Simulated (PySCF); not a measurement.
Gas-phase reaction: 3 (CH3)2Si = 3 Si + 2 H2 + 2 C3H7 (i-propyl)

Computed with PySCF and rigid-rotor harmonic-oscillator thermochemistry at 1 bar. † marks an energy on the PBE0/def2-TZVP geometry and frequencies; other levels use their own. MP2 and CCSD(T) freeze the core. 6-31G* has spherical d functions here. Open shells (unrestricted): Si (multiplicity 3), C3H7 (i-propyl) (multiplicity 2); the rest are closed-shell singlets. Spin-orbit splitting is ignored; it lowers the true energy and changes the entropy of Si. (CH3)2Si: computed as isolated molecules; such fragments, hydroxides, amides, oligomers or adducts are transient or little studied in the gas. MP2 isn't extrapolated to the basis-set limit. CCSD(T) isn't extrapolated to the basis-set limit.

```tsv
level	ΔH°(298 K), kJ
BLYP/def2-TZVP†	1025
CCSD(T)/def2-SVP†	[?]
HF/6-31G*	648
MP2/def2-SVP†	[?]
PBE0/def2-TZVP	1062
LDA/def2-TZVP†	1274
ωB97X-V/def2-TZVP†	[?]
```

Question: Fill in the missing entries.

Answer: 
- CCSD(T)/def2-SVP†, ΔH°(298 K), kJ: 953
- MP2/def2-SVP†, ΔH°(298 K), kJ: 978
- ωB97X-V/def2-TZVP†, ΔH°(298 K), kJ: 1121
